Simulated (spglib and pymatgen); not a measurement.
Space group Pm-3m (No. 221); a = b = c = 4.446 Å, α = β = γ = 90.00°

```tsv
atom	site	symmetry	x	y	z
Mg	3c	4/mm.m	0.0000	0.5000	0.5000
Sn	1a	m-3m	0.0000	0.0000	0.0000
```

In the conventional cell, repeated periodically, the Mg atom at (0.0000, 0.5000, 0.5000) of the first cell is removed; no atom relaxes.

**Question.** Which space group has the crystal after this change?

**Answer.** Tetragonal, point group 4/mmm (order 16, from 48), Pearson symbol tP3. Sites in one of the equivalent settings:

Space group P4/mmm (No. 123); a = 4.446 Å, b = 4.446 Å, c = 4.446 Å, α = 90.00°, β = 90.00°, γ = 90.00°

| atom | site | symmetry | x | y | z |
|---|---|---|---|---|---|
| Mg | 2e | mmm. | 0.0000 | 0.5000 | 0.5000 |
| Sn | 1a | 4/mmm | 0.0000 | 0.0000 | 0.0000 |

The structure is the DFT-relaxed one (GGA, GGA+U or r2SCAN) of Materials Project entry mp-978294. By spglib and pymatgen, symprec 0.01 Å.
